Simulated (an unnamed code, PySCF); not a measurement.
Reaction (SMILES): CCC(=O)O -> [CH2]CC(=O)O + H atom (the C-H bond at the site shown breaks; other sites are not compared here)
Each molecule is optimised on its own at B3LYP-D3(BJ)/def2-TZVP (unnamed code), one conformer each, not searched for the lowest.
Geometry of the first species:
```
C
H 1 1.0935
H 1 1.0935 2 105.43
C 1 1.5070 2 107.32 3 -114.19
O 4 1.2029 1 126.18 2 -123.55
O 4 1.3557 5 122.34 1 -180.00
H 6 0.9700 4 106.89 5 0.00
C 1 1.5211 2 111.58 3 121.31
H 8 1.0897 1 111.03 2 -179.08
H 8 1.0897 9 107.47 1 121.61
H 8 1.0904 9 108.45 10 117.05
```
Charge 0, spin multiplicity 1.

Wanted: bond dissociation energy (enthalpy at 298 K, with B3LYP-D3(BJ) rigid-rotor harmonic-oscillator terms from PySCF), in kJ/mol. Cores are frozen in the correlated levels unless marked. UHF or UKS for open shells. No spin-orbit coupling. No relativistic terms. CBS(X,Y): correlation extrapolated as X^-3; Hartree-Fock from the larger set. The bracket is a focal-point correction in the basis named.

```csv
level,program,bond dissociation energy (kJ/mol)
BLYP-D4/def2-TZVPD,unnamed code + dftd4,411.1
revPBE-D4/def2-TZVPD,unnamed code + dftd4,…
PBE0-D4/def2-TZVP,unnamed code + dftd4,409.0
PBE0/def2-TZVPD,unnamed code,408.0
TPSSh-D4/def2-TZVPD,PySCF + dftd4,416.7
HSE06-D4/def2-TZVPD,unnamed code + dftd4,409.3
CAM-B3LYP-D4/def2-TZVPD,unnamed code + dftd4,418.3
CAM-B3LYP/def2-TZVPD,unnamed code,417.3
B2PLYP-D4/def2-TZVPD,unnamed code + dftd4,…
RPA@PBE/cc-pVQZ,unnamed code,…
SCS-MP2/6-31G*,unnamed code,397.3
SCS-MP2/cc-pVTZ,unnamed code,428.2
"RI-MP2/CBS(cc-pVTZ,cc-pVQZ)+[CCSD(T)-MP2]/cc-pVTZ",unnamed code,…
```

**Question.** Some entries are withheld; supply them.

**Answer.** 
- revPBE-D4/def2-TZVPD, bond dissociation energy (kJ/mol): 404.7
- B2PLYP-D4/def2-TZVPD, bond dissociation energy (kJ/mol): 416.2
- RPA@PBE/cc-pVQZ, bond dissociation energy (kJ/mol): 420.8
- RI-MP2/CBS(cc-pVTZ,cc-pVQZ)+[CCSD(T)-MP2]/cc-pVTZ, bond dissociation energy (kJ/mol): 428.9
